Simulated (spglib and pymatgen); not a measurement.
```cif
data_B2Co8La2
_chemical_formula_sum 'La2 Co8 B2'
_space_group_name_H-M_alt 'P6/mmm'
_space_group_IT_number 191
_space_group_name_Hall '-P 6 2'
_cell_length_a 5.12254
_cell_length_b 5.12254
_cell_length_c 6.83389
_cell_angle_alpha 90.000
_cell_angle_beta 90.000
_cell_angle_gamma 120.000
loop_
_atom_site_label
_atom_site_type_symbol
_atom_site_symmetry_multiplicity
_atom_site_Wyckoff_symbol
_atom_site_fract_x
_atom_site_fract_y
_atom_site_fract_z
_atom_site_occupancy
La1 La 1 a 0.00000 0.00000 0.00000 1
La2 La 1 b 0.00000 0.00000 0.50000 1
Co1 Co 2 d 0.33333 0.66667 0.50000 1
Co2 Co 6 i 0.50000 0.50000 0.21039 1
B1 B 2 c 0.33333 0.66667 0.00000 1
```

Question: Which lines does a powder of this crystal give with Cu Kα radiation (λ = 1.54184 Å)?

Answer: Simulated powder pattern, Cu Kα, λ = 1.54184 Å (kinematic, ideal powder, no thermal factors, no anomalous dispersion; the 30 strongest lines at most, above 1 %, up to 2θ = 90°):

```json
[
 {"2θ (°)": "20.02", "d (Å)": "4.436", "I/Imax (%)": "6.7", "hkl": "(1 0 -1 0)"},
 {"2θ (°)": "26.08", "d (Å)": "3.417", "I/Imax (%)": "1.7", "hkl": "(0002)"},
 {"2θ (°)": "33.09", "d (Å)": "2.707", "I/Imax (%)": "80", "hkl": "(1 0 -1 2)"},
 {"2θ (°)": "35.03", "d (Å)": "2.561", "I/Imax (%)": "29", "hkl": "(1 1 -2 0)"},
 {"2θ (°)": "37.50", "d (Å)": "2.398", "I/Imax (%)": "12", "hkl": "(1 1 -2 1)"},
 {"2θ (°)": "39.56", "d (Å)": "2.278", "I/Imax (%)": "11", "hkl": "(0003)"},
 {"2θ (°)": "40.68", "d (Å)": "2.218", "I/Imax (%)": "78", "hkl": "(2 0 -2 0)"},
 {"2θ (°)": "42.86", "d (Å)": "2.110", "I/Imax (%)": "8.8", "hkl": "(2 0 -2 1)"},
 {"2θ (°)": "44.19", "d (Å)": "2.049", "I/Imax (%)": "100", "hkl": "(1 1 -2 2)"},
 {"2θ (°)": "44.72", "d (Å)": "2.026", "I/Imax (%)": "7.0", "hkl": "(1 0 -1 3)"},
 {"2θ (°)": "48.96", "d (Å)": "1.860", "I/Imax (%)": "4.3", "hkl": "(2 0 -2 2)"},
 {"2θ (°)": "53.65", "d (Å)": "1.708", "I/Imax (%)": "13", "hkl": "(0004)"},
 {"2θ (°)": "57.83", "d (Å)": "1.594", "I/Imax (%)": "3.1", "hkl": "(1 0 -1 4)"},
 {"2θ (°)": "58.04", "d (Å)": "1.589", "I/Imax (%)": "6.1", "hkl": "(2 0 -2 3)"},
 {"2θ (°)": "61.61", "d (Å)": "1.505", "I/Imax (%)": "26", "hkl": "(2 1 -3 2)"},
 {"2θ (°)": "62.84", "d (Å)": "1.479", "I/Imax (%)": "5.2", "hkl": "(3 0 -3 0)"},
 {"2θ (°)": "64.47", "d (Å)": "1.445", "I/Imax (%)": "2.2", "hkl": "(3 0 -3 1)"},
 {"2θ (°)": "65.70", "d (Å)": "1.421", "I/Imax (%)": "13", "hkl": "(1 1 -2 4)"},
 {"2θ (°)": "69.23", "d (Å)": "1.357", "I/Imax (%)": "25", "hkl": "(3 0 -3 2)"},
 {"2θ (°)": "69.44", "d (Å)": "1.354", "I/Imax (%)": "15", "hkl": "(2 0 -2 4)"},
 {"2θ (°)": "69.63", "d (Å)": "1.350", "I/Imax (%)": "3.3", "hkl": "(2 1 -3 3)"},
 {"2θ (°)": "74.02", "d (Å)": "1.281", "I/Imax (%)": "22", "hkl": "(2 2 -4 0)"},
 {"2θ (°)": "79.48", "d (Å)": "1.206", "I/Imax (%)": "2.9", "hkl": "(1 1 -2 5)"},
 {"2θ (°)": "80.21", "d (Å)": "1.197", "I/Imax (%)": "2.7", "hkl": "(2 1 -3 4)"},
 {"2θ (°)": "82.99", "d (Å)": "1.164", "I/Imax (%)": "8.4", "hkl": "(2 0 -2 5)"},
 {"2θ (°)": "83.51", "d (Å)": "1.158", "I/Imax (%)": "11", "hkl": "(3 1 -4 2)"},
 {"2θ (°)": "87.18", "d (Å)": "1.118", "I/Imax (%)": "6.1", "hkl": "(3 0 -3 4)"},
 {"2θ (°)": "87.35", "d (Å)": "1.116", "I/Imax (%)": "5.8", "hkl": "(2 2 -4 3)"},
 {"2θ (°)": "88.07", "d (Å)": "1.109", "I/Imax (%)": "7.9", "hkl": "(4 0 -4 0)"},
 {"2θ (°)": "88.66", "d (Å)": "1.103", "I/Imax (%)": "2.5", "hkl": "(1 0 -1 6)"}
]
```

Coordinates from mp-1095566 of the Materials Project (computed, not measured). Analysis: spglib and pymatgen, 0.01 Å.
